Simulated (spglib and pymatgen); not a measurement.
Film: Lu5Re2C7, Cmmm (No. 65), a = 7.9004 Å, b = 14.1550 Å, c = 3.3304 Å, α = β = γ = 90.00°.

Substrate: Cu, Fm-3m (No. 225), a = b = c = 3.5774 Å, α = β = γ = 90.00°; face (110).

Question: How well do low-index faces of Lu5Re2C7 match Cu (110)? Give a small common cell within about 3 % in length and 1 % in angle.

Answer: Several could match; the one computed here: lattice matching after Zur and McGill, cells up to 250 Å², about 3 % in length and 1 % in angle, strain as put on the film; geometry alone, chemistry at the interface ignored.

```tsv
film face	film meshes	substrate meshes	area (Å²)	side 1 (Å)	side 2 (Å)	angle (°)	strain 1 (%)	strain 2 (%)
(100)	3	16	144.8	10.12	14.31	90.0	+1.3	+1.1
(010)	8	23	208.1	13.14	16.20	77.9	-1.3	+0.3
(001)	none	–	–	–	–	–	–	–
(110)	5	15	135.7	10.73	12.65	90.0	+2.3	-1.7
```

Cu: Coordinates from mp-30 of the Materials Project (computed, not measured).

The structure is the DFT-relaxed one (GGA, GGA+U or r2SCAN) of Materials Project entry mp-1104880. By spglib and pymatgen, symprec 0.01 Å.
